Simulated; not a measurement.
Input (CCSDT(Q)/cc-pV(D+d)Z): A basis named .json is the Basis Set Exchange file of that set.

Input for the program:
```yaml
crystal:
  periodic: [false, false, false]
  atoms:
    - {symbol: C, position_ang: [1.59577276, 0.60735250, -0.00303790]}
    - {symbol: C, position_ang: [0.14939776, 0.86597711, 0.00265968]}
    - {symbol: S, position_ang: [-0.77340361, -0.76710448, -0.00024781]}
    - {symbol: H, position_ang: [-2.01153521, -0.23982881, 0.00574246]}
    - {symbol: H, position_ang: [-0.16070442, 1.40486001, 0.89644844]}
    - {symbol: H, position_ang: [-0.16656328, 1.41134253, -0.88512502]}
    - {symbol: H, position_ang: [2.12416867, 0.42528553, 0.92200877]}
    - {symbol: H, position_ang: [2.11806883, 0.43203467, -0.93284027]}
basis:
  gaussian:
    orbitals: cc-pV_D+d_Z.json
magnetization: {spin_polarized: true, initial_magnetization: 1}
correlation: {method: ccsdt_q, electrons: outside_noble_gas}
```

Output:

```
Functional definition: HF
integrals: 0.13 GiB planned
1459 factors; integrals over basis functions are off by at most 1.7e-7 eV
mean field: 0.36 GiB planned
mean field evaluation 1: about -12954.5473 eV, gradient 1.4e1 eV
mean field evaluation 2: about -12954.6389 eV, gradient 1.4e1 eV
mean field evaluation 4: about -12956.2738 eV, gradient 2.0e0 eV
mean field evaluation 8: about -12956.3172 eV, gradient 3.1e-1 eV
mean field evaluation 16: about -12954.5476 eV, gradient 1.4e1 eV
mean field evaluation 32: about -12955.6322 eV, gradient 6.1e0 eV
mean field evaluation 64: about -12951.9578 eV, gradient 8.4e-1 eV
mean field -12956.31899171 eV, -476.1359408371 hartree, gradient 7.5e-6 eV, S^2 0.765655; 1 other end points of the search recorded, 0 dependent functions left out
7 core orbitals not correlated
reference -12956.31899171 eV, -476.1359408371 hartree; 10, 9 occupied and 59, 60 virtual orbitals, 1459 factors
second order -10.77863395 eV of doubles, -0.00000000 eV of singles
coupled cluster: 5.82 GiB planned
cycle   1  -11.70174188 eV  change   -9.2e-1 eV  update   8.6e-2
cycle   2  -12.31149042 eV  change   -6.1e-1 eV  update   3.4e-2
cycle   3  -12.49263083 eV  change   -1.8e-1 eV  update   1.6e-2
cycle   4  -12.47334031 eV  change    1.9e-2 eV  update   5.7e-3
cycle   5  -12.47555917 eV  change   -2.2e-3 eV  update   3.2e-3
cycle   6  -12.47777424 eV  change   -2.2e-3 eV  update   1.4e-3
cycle   7  -12.47773934 eV  change    3.5e-5 eV  update   6.9e-4
cycle   8  -12.47796193 eV  change   -2.2e-4 eV  update   3.5e-4
cycle   9  -12.47803779 eV  change   -7.6e-5 eV  update   1.6e-4
cycle  10  -12.47780746 eV  change    2.3e-4 eV  update   8.3e-5
cycle  11  -12.47788047 eV  change   -7.3e-5 eV  update   4.3e-5
cycle  12  -12.47790362 eV  change   -2.3e-5 eV  update   1.8e-5
cycle  13  -12.47792639 eV  change   -2.3e-5 eV  update   9.9e-6
cycle  14  -12.47793119 eV  change   -4.8e-6 eV  update   4.8e-6
cycle  15  -12.47792906 eV  change    2.1e-6 eV  update   2.4e-6
cycle  16  -12.47792826 eV  change    8.0e-7 eV  update   1.2e-6
perturbative correction -0.02204889 eV, -0.0008102816 hartree
Total energy: -12968.81896886 eV, -476.5953065244 hartree
```
